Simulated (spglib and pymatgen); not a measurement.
Space group Fmmm (No. 69); a = 8.234 Å, b = 11.406 Å, c = 14.753 Å, α = 90.00°, β = 90.00°, γ = 90.00°

```json
[
 {"atom": "Na", "site": "8i", "symmetry": "mm2", "x": "0.0000", "y": "0.0000", "z": "0.3360"},
 {"atom": "Ba", "site": "8f", "symmetry": "222", "x": "0.2500", "y": "0.2500", "z": "0.2500"},
 {"atom": "Ba", "site": "8h", "symmetry": "m2m", "x": "0.0000", "y": "0.2349", "z": "0.0000"},
 {"atom": "Ni", "site": "16n", "symmetry": ".m.", "x": "0.1428", "y": "0.0000", "z": "0.1450"},
 {"atom": "Ni", "site": "8g", "symmetry": "2mm", "x": "0.2994", "y": "0.0000", "z": "0.0000"},
 {"atom": "O", "site": "32p", "symmetry": "1", "x": "0.2827", "y": "0.1103", "z": "0.0944"},
 {"atom": "O", "site": "16m", "symmetry": "m..", "x": "0.0000", "y": "0.1117", "z": "0.1932"}
]
```

Q: What layers does a cut along (001) meet, and what is the surface unit cell?

A: Surface mesh 7.034 Å × 7.034 Å, angle 108.3°, area 46.96 Å². The stacking repeats (up to a lateral shift) every 7.377 Å. Layers (atoms within 0.1 Å grouped), per mesh:

```
layer  height (Å)    atoms  gap to next (Å)
-----  ----------  -------  ---------------
1            0.00  Ba2 Ni2             1.39
2            1.39       O4             0.75
3            2.14      Ni2             0.28
4            2.42       Na             0.43
5            2.85       O2             0.84
6            3.69      Ba2             0.84
7            4.53       O2             0.43
8            4.96       Na             0.28
9            5.24      Ni2             0.75
10           5.98       O4             1.39
```

Structure: Materials Project mp-19397, relaxed with DFT. (spglib and pymatgen; tolerance 0.01 Å.)
